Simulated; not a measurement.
Input:

Input for the program:
```yaml
crystal:
  periodic: [false, false, false]
  atoms:
    - {symbol: N, position_ang: [0.00000000, 0.00000000, 0.00000000]}
    - {symbol: O, position_ang: [0.00000000, 0.00000000, 1.11537460]}
    - {symbol: O, position_ang: [-0.00000000, -0.00000000, -1.11537460]}
basis:
  gaussian:
    orbitals: def2-TZVP
hamiltonian:
  xc: {name: HF}
total_charge: 1
relax: {f_tol: 0.003, max_steps: 100}
```

### Question
Predict the final energy.

### Answer
-203.78202 Eh (HF/def2-TZVP). The basis has 93 functions.

It need not be the lowest isomer of its formula.
